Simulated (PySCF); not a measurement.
Vertical excitations of a molecule C2H7GaO from TDA-PBE/def2-SVPD run with PySCF, as energy in eV (oscillator strength): 5.00 (0.000), 5.80 (0.022), 6.21 (0.006), 6.27 (0.035), 6.41 (0.042), 6.67 (0.023), 7.00 (0.002), 7.15 (0.097), 7.27 (0.003), 7.29 (0.184). Lowest triplet (TDA): 4.70 eV. Geometry: B3LYP-D3(BJ)/def2-SVP. Other conformers were not sampled.

Question: Identify the compound among the candidates.
A) C[O][GaH][CH3]
B) CC[O][GaH2]
C) C[CH2][GaH][OH]
D) [CH3][Ga]([CH3])[OH]

Answer: C, C[CH2][GaH][OH]
